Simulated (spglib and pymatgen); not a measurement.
# Ba₄Li₂(CdAs₂)₃ in Cmcm

```cif
data_As24Ba16Cd12Li8
_chemical_formula_sum 'Ba16 Li8 Cd12 As24'
_space_group_name_H-M_alt 'Cmcm'
_space_group_IT_number 63
_space_group_name_Hall '-C 2c 2'
_cell_length_a 4.66433
_cell_length_b 20.63640
_cell_length_c 17.37455
_cell_angle_alpha 90.000
_cell_angle_beta 90.000
_cell_angle_gamma 90.000
loop_
_space_group_symop_operation_xyz
  'x, y, z'
  '-x, -y, -z'
  '-x, -y, z+1/2'
  'x, y, -z+1/2'
  'x, -y, -z'
  '-x, y, z'
  '-x, y, -z+1/2'
  'x, -y, z+1/2'
  'x+1/2, y+1/2, z'
  '-x+1/2, -y+1/2, -z'
  '-x+1/2, -y+1/2, z+1/2'
  'x+1/2, y+1/2, -z+1/2'
  'x+1/2, -y+1/2, -z'
  '-x+1/2, y+1/2, z'
  '-x+1/2, y+1/2, -z+1/2'
  'x+1/2, -y+1/2, z+1/2'
loop_
_atom_site_label
_atom_site_type_symbol
_atom_site_symmetry_multiplicity
_atom_site_Wyckoff_symbol
_atom_site_fract_x
_atom_site_fract_y
_atom_site_fract_z
_atom_site_occupancy
Ba1 Ba 8 f 0.00000 0.01660 0.62160 1
Ba2 Ba 8 f 0.00000 0.17320 0.06970 1
Li1 Li 4 c 0.00000 0.14910 0.75000 1
Li2 Li 4 c 0.00000 0.56390 0.25000 1
Cd1 Cd 8 f 0.00000 0.35100 0.12340 1
Cd2 Cd 4 c 0.00000 0.70390 0.25000 1
As1 As 8 f 0.00000 0.21960 0.61760 1
As2 As 8 f 0.00000 0.56030 0.01330 1
As3 As 4 c 0.00000 0.43190 0.25000 1
As4 As 4 c 0.00000 0.11950 0.25000 1
```

Question: How many optical modes are there at Γ, of which symmetry, and which show in IR and Raman spectra?

Answer: Point group mmm, 30 atoms in the primitive cell, 90 modes. Γ = 15Ag + 10B1g + 5B2g + 15B3g + 5Au + 15B1u + 15B2u + 10B3u. Acoustic: B1u + B2u + B3u. IR active: 14B1u + 14B2u + 9B3u. Raman active: 15Ag + 10B1g + 5B2g + 15B3g. Silent: 5Au. (Labels as in phonopy's character tables, standard setting.)

Coordinates from mp-1192557 of the Materials Project (computed, not measured). (spglib and pymatgen; tolerance 0.01 Å.)
